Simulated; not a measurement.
We look at the formation energy of CuCl (CsCl type, Pm-3m) from the elements. Reaction: Cu (fcc) + 1/2 Cl2 (gas) → CuCl (CsCl type). Negative: the products are lower in energy. The value is per atom of the solid.

CuCl (CsCl type, Pm-3m), 2 atoms in the cell; this is a structure built by hand that this text hasn't matched to a measured one; spin state with PBE: run without spin, k-point mesh 12×12×12 on the run's own vectors.
```yaml
crystal:
  lattice:
    - [3.20138, 0.00000, 0.00000]
    - [0.00000, 3.20138, 0.00000]
    - [0.00000, 0.00000, 3.20138]
  atoms:
    - { symbol: Cu, position: [0.00000, 0.00000, 0.00000] }
    - { symbol: Cl, position: [0.50000, 0.50000, 0.50000] }
```

Cu (fcc, Fm-3m), 1 atom in the cell; spin state with PBE: run without spin, k-point mesh 28×28×28 on the run's own vectors. Conventional cell: a = b = c = 3.6298 Å, α = β = γ = 90.00°.

An isolated Cl2 molecule (singlet) in a box of 11 × 11 × 14 Å.

Plane-wave PAW calculations with the program, its default PAW set, cutoff 420 eV. The structures are at rest with PBE; other levels are single points on them. HSE06 runs on coarser k-point meshes, mended by the PBE difference between the two meshes. Some cells are metallic or hold partly filled levels, where a hybrid on a coarse mesh is less sure. Neutral cells; Fermi-Dirac smearing of at most 0.10 eV in the solids, energies taken to zero width. The lattices are those relaxed with PBE, so at other levels the solids can be strained, which adds to the spread. A dispersion term (D3(BJ), or D4 for r2SCAN) was computed beside these levels and is taken off wherever the name lacks it. Static lattices, no vibrational contributions. No Hubbard U is applied.

Levels: PBE, PBE+D3(BJ), LDA, PBEsol, RPBE, HSE06.

### Question
Do the levels agree on the sign?

### Answer
uphill: PBE (0.03), RPBE (0.11); too close to call: PBE+D3(BJ) (-0.01), PBEsol (0.02); downhill: LDA (-0.06), HSE06 (-0.22) (values in eV/atom; within 0.02 eV/atom of zero counts as too close to call). The levels shown span 0.33 eV/atom, from HSE06 (-0.22) to RPBE (0.11). They disagree on the sign.
